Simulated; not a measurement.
## W(100) / 3 layers Nb(100) / W(100): resistance against film thickness

Aim: what a thin film of another metal adds to the resistance, first W(100) / 3 layers Nb(100) / W(100).

Calculated with an electronic-structure code; plane-wave DFT, PBEsol, PAW files; ballistic transport by layer matching (Landauer), zero bias.

## 1. The structure

The cell holds 13 atoms: 10 W and 3 Nb. Its edges and angles: a = 3.165 Å, b = 3.165 Å, c = 21.354 Å, α = 85.8°, β = 85.8°, γ = 90.0°. It derives from W and Nb. Regions: lead, 10 atoms (10 W); films, 3 atoms (3 Nb). The structure is stacked along c, and the current runs across the ab planes.

## 2. With 3 layers

The film is laid into the lead at the lead's in-plane lattice, and the cell closes on the lead's own image. The mesh across the current, 24×24, is finer than the density's, because channels open and close sharply across the zone. Energies from -1 to 1 eV in steps of 0.036 eV cover the slope of the Fermi function at 300 K, so the program can form a conductance.

input.yaml

```yaml
crystal:
  lattice:
    - [3.1648, 0.0, 0.0]
    - [0.0, 3.1648, 0.0]
    - [1.5824, 1.5824, 21.2368437482]
  atoms:
    - { symbol: W, position: [0.9813719965, 0.9813719965, 0.037256007] }
    - { symbol: W, position: [0.4441159895, 0.4441159895, 0.1117680211] }
    - { symbol: W, position: [0.9068599824, 0.9068599824, 0.1862800352] }
    - { symbol: W, position: [0.3696039754, 0.3696039754, 0.2607920492] }
    - { symbol: W, position: [0.8323479684, 0.8323479684, 0.3353040633] }
    - { symbol: Nb, position: [0.2924799766, 0.2924799766, 0.4150400469] }
    - { symbol: Nb, position: [0.75, 0.75, 0.5] }
    - { symbol: Nb, position: [0.2075200234, 0.2075200234, 0.5849599531] }
    - { symbol: W, position: [0.6676520316, 0.6676520316, 0.6646959367] }
    - { symbol: W, position: [0.1303960246, 0.1303960246, 0.7392079508] }
    - { symbol: W, position: [0.5931400176, 0.5931400176, 0.8137199648] }
    - { symbol: W, position: [0.0558840105, 0.0558840105, 0.8882319789] }
    - { symbol: W, position: [0.5186280035, 0.5186280035, 0.962743993] }
kpoints:
  mp_grid: { grid: [12, 12, 2] }
hamiltonian:
  xc: pbesol
scf:
  occupations: { method: fermi_dirac, width: 0.1 }
output:
  transmission: { leads: [[0, 1]], kmesh: [24, 24], e_range: [-1.0, 1.0], de: 0.036 }
  write_potential: true
  write_density: true
  volumetric_format: npy
  elf: true
```

Command:

```
$ dft run input.yaml --threads 4 --pin off --max-ram 8192MiB --backend cpu --events-out ev --progress --plain --runs-dir out
```

Numbers of over 12 decimals in the logs are rounded to 6 here.

The log of the run:

```text
Warning: crystal.symmetry: narrowed to the stabiliser of the k-point mesh — unitary ops 16 → 4; excluded 12 operations that carry a point of the 12×12×2 mesh (shift [0, 0, 0]) off the mesh (the run samples exactly the mesh kpoints.mp_grid names, as under crystal.symmetry.detect: false, and its converged state has the mesh's symmetry, not the crystal's; ε∞, the Born charges and the force constants of a linear response (`dielectric:` by the response, `phonons.method: dfpt`) are averaged over those of the crystal's operations that the state keeps within a tolerance, where `mesh_tensors`, `unaveraged_element` or `gamma_mean_max_change_ev_ang2` stands beside them; [rest of the remark cut]
Engine: dft, x86_64-unknown-linux-gnu
Pseudopotentials: kind: paw
Pseudopotential: W, paw, valence charge 14, recommended cutoff 420 eV (normal), W.paw
Pseudopotential: Nb, paw, valence charge 13, recommended cutoff 420 eV (normal), Nb.paw
Functional definition: PBEsol
  exchange = pbesol_x
  correlation = pbesol_c
Crystal: 13 atoms, lattice volume = 212.707 Å³
Basis set: ecut = 420 eV, 4187 PW (Γ)
Bands: 108, of which v1, the nominal top of the filled ones, is band 90 counted from 1 (89 counted from 0)
Symmetry: 4 space group operations
k-points: 86 of 288
Non-local potential: W, projectors of the file, l = 0: 3, l = 1: 2, l = 2: 2, l = 3: 1
Non-local potential: Nb, projectors of the file, l = 0: 3, l = 1: 2, l = 2: 2, l = 3: 1
PAW form: soft (Blöchl's): semilocal exchange-correlation on the pseudo side does not see the compensation charge
PAW frozen core: W, regenerated for the run's functional, and the local potential with it (the file was generated under x = pbe(κ = 0.804, μ = 0.219515), c = pbe(β = 0.066725))
PAW frozen core: Nb, regenerated for the run's functional, and the local potential with it (the file was generated under x = pbe(κ = 0.804, μ = 0.219515), c = pbe(β = 0.066725))
PAW one-centre angular grid: W, 590 points (default); XC on 64 Gauss nodes
PAW one-centre angular grid: Nb, 590 points (default); XC on 64 Gauss nodes
Initial density: superposition of atomic densities (neutral atoms: chi_scale 0, normalization atom), corrected by the library's trained network
Initial wavefunctions: pseudopotential atomic-orbital guess
Functional: x = pbesol(κ = 0.804, μ = 0.123457), c = pbesol(β = 0.046)
SCF iter   1: F=—  HF=-116052.735987 eV  |F-HF|=—  |Δ(HF+E_count)|=         —  Δρ=1.54e-2  dr2=3.84e1  ethr=1.77e-3  ⟨swp⟩=4.1  Hψ=33752  notcnv=0  defer=16
preconditioner: auto → Kerker (q_TF=auto, 2.651 Å⁻¹)  [metal: Δε(μ)=0.010 eV  Ē_g=4.847 eV  σ=0.100 eV  W_gap=0.03  n_scr=64 (ndim 8)  ℏωp=22.0 eV  f_vac=0.000  D(μ)=5.49/eV (n_scr^D=38)]
SCF iter   2: F=—  HF=-116052.435722 eV  |F-HF|=—  |Δ(HF+E_count)|=   3.00e-1  Δρ=9.38e-3  dr2=1.64e1  ethr=1.77e-3  ⟨swp⟩=1.1  Hψ=10764  notcnv=0
SCF iter   3: F=—  HF=-116052.220196 eV  |F-HF|=—  |Δ(HF+E_count)|=   2.16e-1  Δρ=2.00e-3  dr2=5.10e-2  ethr=1.77e-3  ⟨swp⟩=2.2  Hψ=15923  notcnv=0  defer=5
SCF iter   4: F=—  HF=-116052.216346 eV  |F-HF|=—  |Δ(HF+E_count)|=   3.85e-3  Δρ=4.32e-4  dr2=2.39e-2  ethr=2.85e-5  ⟨swp⟩=1.3  Hψ=9911  notcnv=0  defer=18
SCF iter   5: F=—  HF=-116052.215941 eV  |F-HF|=—  |Δ(HF+E_count)|=   4.05e-4  Δρ=1.41e-4  dr2=1.17e-3  ethr=1.33e-5  ⟨swp⟩=1.0  Hψ=9211  notcnv=0  defer=18
SCF iter   6: F=—  HF=-116052.215919 eV  |F-HF|=—  |Δ(HF+E_count)|=   2.20e-5  Δρ=2.64e-5  dr2=1.10e-5  ethr=6.53e-7  ⟨swp⟩=1.1  Hψ=9220  notcnv=0  defer=18
SCF iter   7: F=—  HF=-116052.216275 eV  |F-HF|=—  |Δ(HF+E_count)|=   3.56e-4  Δρ=7.07e-6  dr2=4.98e-7  ethr=6.13e-9  ⟨swp⟩=2.0  Hψ=12270  notcnv=0  defer=16
SCF iter   8: F=-116052.216275 eV  HF=-116052.216275 eV  |F-HF|=3.27e-8  |Δ(HF+E_count)|=   4.51e-8  Δρ=1.57e-6  dr2=3.52e-8  ethr=5.59e-11  ⟨swp⟩=6.3  Hψ=24884  notcnv=0
SCF 1 converged in 8 iterations: F = -116052.216275 eV  dr2 = 3.52e-8
  greatest PAW one-centre occupation: 1.000 electrons in one spin orbital (limit 2), on the W atom at site 8 (counted from 0), in its partial waves of l = 0
transmission: 660 of 6594 steps passed
transmission: 1319 of 6594 steps passed
[...]
transmission: 6594 of 6594 steps passed
SCF converged after 8 iterations
Free energy (F): -116052.216275 eV
Harris-Foulkes:  -116052.216275 eV  (|F-HF|=3.27e-8)
Internal energy: -116052.004403 eV  (E = F + TS)
E sigma→0 (E₀):  -116052.110339 eV
Entropy (-TS):   -0.211872 eV (-16.298 meV/atom)
Fermi energy:    21.146662 eV
--- Per-component energies (eV) ---
  E_band       = -1074.186447
  E_kinetic    = 5685.416957
  E_local      = -9470.038427  (includes V_loc(G=0)·N_el)
  E_nonlocal   = 394.795971
  E_hartree    = 3468.260654
  E_xc         = -3175.334897
  E_vxc        = -3023.491311  (∫ρ·V_xc dr)
  E_paw        = -93413.435079  (= ΣΔE_a)
  E_vpaw       = -1597.384214  (= ΣTr[D̂ρ^β])
  E_aug_tail   = -0.000598  (compensation charges beyond the density's cutoff)
  E_ewald      = -19544.453033
  E_core_change = 2.784049  (= ΣΔE_core)
  E_smearing   = -0.211872  (= −TS)
  E_closure    = 0.000000  (closes the sum)
  Σ components = -116052.216275   (vs F -116052.216275, Δ=0.00e0)
--- Band table (eV; the first three rows and the last of 86) ---
  k-point 0: bands = [... 86 lower, 20.9827, 20.9953, 20.9958, 21.0057, 21.2219, 21.2224, 21.4062, 21.9880, ... 14 higher]
  k-point 1: bands = [... 86 lower, 20.8271, 20.9003, 20.9008, 21.3823, 21.5483, 21.5487, 21.5852, 21.5857, ... 14 higher]
  k-point 2: bands = [... 86 lower, 21.0250, 21.0648, 21.0924, 21.2166, 21.4662, 21.5388, 21.6582, 21.7593, ... 14 higher]
  k-point 85: bands = [... 86 lower, 21.5048, 21.5753, 21.8700, 22.9219, 22.9554, 23.3950, 23.3952, 23.6660, ... 14 higher]
--- Transmission ---
  basis      : 89 plane waves across, 42 finite elements along
  points     : 157, standing for a mesh of 24 x 24
  filling    : by the input's occupations and mesh, since the crystals that have channels conduct as metals do. If one of these is a semiconductor, that mesh has misplaced its level
  energies   : 56 from -1.000000 to 0.980000 eV about the Fermi level, 0.036000 eV apart; the leads are filled to 0.000000 eV, and channels, transmission and decay are at 0.008000 eV
  crystal 0  : W1, at the sites [0, 1], period 1.5824 Å, over 15.82 Å; its Hamiltonian steps by up to 16.0 meV
    offset         : up to 0.0000 Å between an atom of the period and one for which it stands
    filled         : 38.6 meV under the level at which it is neutral
    channels       : 1.218750e0 a spin
    conductance    : 9.5143e14 S/m² at 300 K; may be off by some 0.0 % by where its bands' edges are placed, 6.6 % from the k-mesh, 3.3 % from the distance to neutral
    slowest decay  : 0.0244 /Å at (0.2917, 0.2500)
  junction   : crystal 0 to crystal 0, 0.70 to 20.35 Å
    transmission   : 6.168229e-1 a spin
    conductance    : 4.7385e14 S/m² at 300 K (4.9653e14 on every other point, 4.7275e14 on every other energy)
    error estimate : 0.2 % from the energy spacing and 0.0 % from band edges of the leads and from resonances (wavevectors taken as independent; lower de), 6.9 % from the k-mesh, 6.1 % from the steps of its leads' Hamiltonians or their offsets (lay more layers), 0.6 % from the distance to neutral
    resistance     : 1.0592e-3 Ω µm² beyond half of each lead's own
```

Elapsed: 9.5 min, on 4 threads of Intel Xeon Platinum 8259CL at 2.50GHz (Skylake/Cascade Lake), shared host; peak memory 1.7 GiB; 31 min of CPU time.

In the SCF lines HF is the Harris–Foulkes energy and dr2 the Hartree energy of the density residual, in eV; the loop may stop once dr2 is under the threshold and the program's other checks hold. Hψ counts applications of the Hamiltonian.

Numbers from this step:

```yaml
free_energy: -116052.2163 eV
energy_at_zero_smearing: -116052.1103 eV
fermi_energy: 21.15 eV
cell_area: 10.02 Å²
step_of_the_lead_s_potential: 16 meV
ballistic_conductance_of_the_lead: 9.51e14 S/m²
estimated_errors_of_the_lead_s_conductance: 0, 6.6, 3.3 % (band edges, k-mesh, distance from neutral)
lead_conductance_per_cell: 1.230 G₀
conductance_of_the_junction: 4.74e14 S/m²
junction_conductance_per_cell: 0.6125 G₀
estimated_errors_of_the_junction_s_conductance: 0.2, 0, 6.9, 6.1, 0.6 % (energy step, band edges, k-mesh, leads' steps, distance from neutral)
area_resistance_that_the_stack_adds_contact_term_taken_off_spin_by_spin: 1.059 fΩ m²
```

Per spin. The transmission, zone mean by energy, zero at the Fermi level:

```csv
energy (eV),"transmission, zone mean"
-1.000,0.663
-0.892,0.650
-0.820,0.676
-0.712,0.687
-0.640,0.652
-0.532,0.656
-0.424,0.601
-0.352,0.587
-0.244,0.627
-0.208,0.633
-0.136,0.628
-0.064,0.606
0.008,0.617
0.044,0.618
0.116,0.610
0.224,0.676
0.332,0.676
0.404,0.692
0.512,0.717
0.620,0.757
0.692,0.797
0.800,0.822
0.872,0.825
0.980,0.905
```

Per spin. Open channels, zone mean, lead against energy, zero at the Fermi level:

energy (eV), open channels, zone mean, lead and a bar from the least value:
```
   -1.000       1.35 #####
   -0.964       1.28 ###
   -0.892       1.28 ###
   -0.856       1.26 ###
   -0.784       1.27 ###
   -0.748       1.30 ####
   -0.676       1.28 ###
   -0.640       1.24 ##
   -0.568       1.17 #
   -0.532       1.20 #
   -0.460       1.17 #
   -0.424       1.16 
   -0.352       1.20 #
   -0.316       1.15 
   -0.244       1.18 #
   -0.208       1.20 #
   -0.136       1.21 ##
   -0.100       1.20 #
   -0.028       1.17 #
    0.008       1.22 ##
    0.080       1.30 ####
    0.116       1.33 #####
    0.188       1.43 #######
    0.224       1.53 ##########
    0.296       1.61 ############
    0.332       1.67 ##############
    0.404       1.83 ##################
    0.440       1.86 ###################
    0.512       1.86 ###################
    0.548       1.89 ####################
    0.620       1.99 ######################
    0.656       2.04 #######################
    0.728       2.16 ###########################
    0.764       2.12 ##########################
    0.836       2.12 #########################
    0.872       2.18 ###########################
    0.944       2.26 #############################
    0.980       2.29 ##############################
```

Transmission over k1 and k2. At 0.0080 eV from the Fermi level.

Values, 12 rows by 16 columns, each cell a mean:
```
1.48 0.65 0.00 0.00 0.00 0.00 0.39 1.48 2.53 1.28 0.03 0.00 0.00 0.00 0.12 0.95
0.00 0.00 0.00 0.00 0.00 0.00 0.23 1.03 1.47 0.87 0.00 0.00 0.00 0.00 0.00 0.00
0.00 0.00 0.00 0.00 0.00 0.33 0.96 1.22 1.45 1.11 0.79 0.16 0.00 0.00 0.00 0.00
0.00 0.00 0.00 0.00 0.65 0.95 1.11 1.12 1.07 1.15 1.03 0.96 0.33 0.00 0.00 0.00
1.54 0.40 0.32 0.78 1.04 1.12 0.51 0.48 0.64 0.42 0.77 1.13 0.97 0.62 0.19 0.72
2.97 2.23 1.46 1.31 1.43 1.00 0.60 1.07 1.55 0.87 0.66 1.15 1.45 1.27 1.73 2.41
2.50 1.14 0.93 1.05 1.29 1.06 0.45 0.70 1.02 0.57 0.61 1.20 1.20 1.02 0.82 1.62
0.37 0.02 0.00 0.32 0.95 1.03 0.90 0.68 0.72 0.70 1.02 0.99 0.80 0.16 0.01 0.02
0.00 0.00 0.00 0.00 0.16 0.81 1.02 1.34 1.39 1.26 0.95 0.65 0.00 0.00 0.00 0.00
0.00 0.00 0.00 0.00 0.00 0.00 0.63 1.07 1.34 1.00 0.32 0.00 0.00 0.00 0.00 0.00
0.56 0.12 0.00 0.00 0.00 0.00 0.12 0.94 2.00 0.62 0.02 0.00 0.00 0.00 0.00 0.23
1.88 1.29 0.00 0.00 0.00 0.00 1.13 2.45 2.98 2.35 0.38 0.00 0.00 0.00 0.34 1.57
```
Columns: k1 (b1) from -0.5 to 0.458; rows upwards: k2 (b2) from -0.5 to 0.458.

Open channels over k1 and k2. At 0.0080 eV from the Fermi level.

Values, 12 rows by 16 columns, each cell a mean:
```
1.83 0.83 0.00 0.00 0.00 0.00 1.50 3.17 3.83 2.83 0.67 0.00 0.00 0.00 0.17 1.17
0.00 0.00 0.00 0.00 0.00 0.00 0.50 1.83 2.33 1.67 0.00 0.00 0.00 0.00 0.00 0.00
0.00 0.00 0.00 0.00 0.00 0.33 1.17 2.17 2.50 1.83 0.83 0.17 0.00 0.00 0.00 0.00
0.00 0.00 0.00 0.00 0.67 1.00 1.67 2.00 2.00 2.00 1.33 1.00 0.33 0.00 0.00 0.00
2.83 1.50 0.67 1.00 1.50 1.83 2.33 3.67 4.00 3.33 2.00 1.67 1.33 1.00 0.67 2.00
4.00 3.67 2.17 2.83 2.00 2.00 4.00 4.00 4.00 4.00 3.33 2.00 2.33 2.67 2.50 3.83
4.00 2.67 1.67 2.00 2.00 2.00 3.33 4.00 4.00 4.00 2.67 2.00 2.00 2.00 1.67 3.33
0.83 0.50 0.00 0.33 1.00 1.33 2.00 2.67 3.00 2.33 1.83 1.17 0.83 0.17 0.17 0.50
0.00 0.00 0.00 0.00 0.17 0.83 1.33 2.00 2.00 2.00 1.00 0.67 0.00 0.00 0.00 0.00
0.00 0.00 0.00 0.00 0.00 0.00 0.83 2.17 2.83 1.83 0.33 0.00 0.00 0.00 0.00 0.00
0.83 0.17 0.00 0.00 0.00 0.00 0.67 2.00 2.83 1.50 0.33 0.00 0.00 0.00 0.00 0.33
2.00 1.67 0.00 0.00 0.00 0.00 2.33 4.00 4.00 4.00 1.00 0.00 0.00 0.00 0.50 1.83
```
Columns: k1 (b1) from -0.5 to 0.458; rows upwards: k2 (b2) from -0.5 to 0.458.

ELF in the ca plane at fractional y = 0.056, with atoms of W within 0.2 Å of it. It is the smooth field of the valence electrons, not physical close to the nuclei.

Ten even steps from '0' (0.18) to '9' (0.75), each cell a mean:
```
58585032069872243146522322210001100112343235
26762243148862243146531454211111332233113310
20002333322222333223312222210101332343102443
53334311332123101231121110010001100013213321
42234200244442000134421355202221156521343212
11002322331132000134420477303540299960242278
38872244222212211332221244202431299970130383
67485043158862343222212100011111058740242287
```
Columns run along c (16.0 Å, from fractional 0.00 to 0.75 of the cell), rows up along a (3.2 Å).

Electrostatic potential energy in the ca plane at fractional y = 0.056, with atoms of W within 0.2 Å of it. With pseudopotentials it is smooth inside the atoms' cores, unlike the true potential.

Ten even steps from '0' (-38 eV) to '9' (22 eV), each cell a mean:
```
40004899730026999853469999998889988889999863
73236999852147999853368999997779999999999998
98789999986678999976679999998789999999999999
99999999999999888998899888999999988899999999
99999999999999877899998655799999854579999875
87789999999999877899998634699999720148999620
52137999976679998999999755799999720048999500
30004899852147999876789988999999853368999620
```
Columns run along c (16.0 Å, from fractional 0.00 to 0.75 of the cell; values clipped at the 3rd and 97th percentile), rows up along a (3.2 Å).

Valence density in the ca plane at fractional y = 0.056, with atoms of W within 0.2 Å of it. It is the smooth field of the valence electrons, not physical close to the nuclei.

Ten even steps from '0' (0.2 e/Å³) to '9' (5.2 e/Å³), each cell a mean:
```
38983000038851000023310000000000000000000013
13531000025631000023310000000000000000000000
00000000001110000001100000000000000000000000
00000000000000000000000000000000000000000000
00000000000000000000000121000000012200000011
00100000000000000000000132100000147620000157
25641000001100000000000011000000047630000279
49983000025630000001100000000000013310000169
```
Columns run along c (16.0 Å, from fractional 0.00 to 0.75 of the cell), rows up along a (3.2 Å).

The lead's potential steps by 16 meV from period to period, small in itself. The program estimates the junction's conductance to 6.9 % from the k-mesh, 0.6 % from the leads' distance from neutral and 6.1 % from their steps.

By hand: 1/G − 1/G_lead = 1/0.4738 − 1/0.9514 = 1.06 fΩ m² with G in 10¹⁵ S/m².

## 3. With 5 layers, k-mesh 12×12×1, film layers 5

The stack now holds 5 film layers; the k-mesh follows the cell, and the energies span -0.27 to 0.27 eV.

System of this step: W(100) / 5 layers Nb(100) / W(100). The cell holds 15 atoms: 10 W and 5 Nb. Its edges and angles: a = 3.165 Å, b = 3.165 Å, c = 24.946 Å, α = 86.4°, β = 86.4°, γ = 90.0°. It derives from W and Nb. Regions: lead, 10 atoms (10 W); films, 5 atoms (5 Nb). The structure is stacked along c, and the current runs across the ab planes.

input.yaml

```yaml
crystal:
  lattice:
    - [3.1648, 0.0, 0.0]
    - [0.0, 3.1648, 0.0]
    - [1.5824, 1.5824, 24.8454062469]
  atoms:
    - { symbol: W, position: [0.9840775395, 0.9840775395, 0.031844921] }
    - { symbol: W, position: [0.4522326184, 0.4522326184, 0.0955347631] }
    - { symbol: W, position: [0.9203876974, 0.9203876974, 0.1592246052] }
    - { symbol: W, position: [0.3885427764, 0.3885427764, 0.2229144472] }
    - { symbol: W, position: [0.8566978553, 0.8566978553, 0.2866042893] }
    - { symbol: Nb, position: [0.3226203159, 0.3226203159, 0.3547593683] }
    - { symbol: Nb, position: [0.7863101579, 0.7863101579, 0.4273796841] }
    - { symbol: Nb, position: [0.25, 0.25, 0.5] }
    - { symbol: Nb, position: [0.7136898421, 0.7136898421, 0.5726203159] }
    - { symbol: Nb, position: [0.1773796841, 0.1773796841, 0.6452406317] }
    - { symbol: W, position: [0.6433021447, 0.6433021447, 0.7133957107] }
    - { symbol: W, position: [0.1114572236, 0.1114572236, 0.7770855528] }
    - { symbol: W, position: [0.5796123026, 0.5796123026, 0.8407753948] }
    - { symbol: W, position: [0.0477673816, 0.0477673816, 0.9044652369] }
    - { symbol: W, position: [0.5159224605, 0.5159224605, 0.968155079] }
kpoints:
  mp_grid: { grid: [12, 12, 1] }
hamiltonian:
  xc: pbesol
scf:
  occupations: { method: fermi_dirac, width: 0.1 }
output:
  transmission:
    leads: [[0, 1]]
    kmesh: [24, 24]
    e_range: [-0.27, 0.27]
    de: 0.036
  write_potential: true
  write_density: true
  volumetric_format: npy
```

The log of the run:

```text
[...]
Crystal: 15 atoms, lattice volume = 248.851 Å³
Basis set: ecut = 420 eV, 4935 PW (Γ)
Bands: 123, of which v1, the nominal top of the filled ones, is band 103 counted from 1 (102 counted from 0)
Symmetry: 4 space group operations
k-points: 43 of 144
[...]
--- Transmission ---
  basis      : 89 plane waves across, 49 finite elements along
  points     : 157, standing for a mesh of 24 x 24
[...]
filled         : 35.9 meV under the level at which it is neutral
    channels       : 1.246528e0 a spin
[...]
slowest decay  : 0.0160 /Å at (-0.2917, 0.2917)
  junction   : crystal 0 to crystal 0, 0.70 to 23.96 Å
    transmission   : 6.218085e-1 a spin
[...]
resistance     : 1.0780e-3 Ω µm² beyond half of each lead's own
[key lines of the parts left out:]
SCF converged after 9 iterations
Free energy (F): -125042.993604 eV
Fermi energy:    20.631388 eV
```

It took 5.4 min on 4 threads; peak memory 1.6 GiB; 17 min of CPU time.

Numbers from this step:

* free energy: -125042.9936 eV
* energy at zero smearing: -125042.8347 eV
* Fermi energy: 20.63 eV
* step of the lead's potential: 18.2 meV
* ballistic conductance of the lead: 9.53e14 S/m²
* estimated errors of the lead's conductance: 0, 6.6, 3.1 % (band edges, k-mesh, distance from neutral)
* lead conductance per cell: 1.233 G₀
* conductance of the junction: 4.70e14 S/m²
* junction conductance per cell: 0.6078 G₀
* estimated errors of the junction's conductance: 0.1, 0.3, 9.7, 9.3, 1.5 % (energy step, band edges, k-mesh, leads' steps, distance from neutral)
* area resistance that the stack adds (contact term taken off, spin by spin): 1.078 fΩ m²

Per spin. The transmission, zone mean by energy, zero at the Fermi level:

```csv
energy (eV),"transmission, zone mean"
-0.270,0.567
-0.234,0.590
-0.198,0.590
-0.162,0.595
-0.126,0.584
-0.090,0.586
-0.054,0.590
-0.018,0.609
0.018,0.622
0.054,0.617
0.090,0.626
0.126,0.630
0.162,0.655
0.198,0.669
0.234,0.675
0.270,0.674
```

The conductance of the junction is 4.7e14 S/m², 0.78 % under the 4.7e14 S/m² of the last finished run, within the error estimates, leads' steps apart, of 6.9 and 9.7 %.

(Continued in part 2 of 2.)

[Logs are printed without paths, hosts, clocks, repeated set-up lines and the standing remarks that a program may print on its own settings, such as how far it seeks lower states.]

[Hosts, paths, dates, database ids (printed as entryN), source tags and the programs' standing remarks are cut or masked in the printed files.]
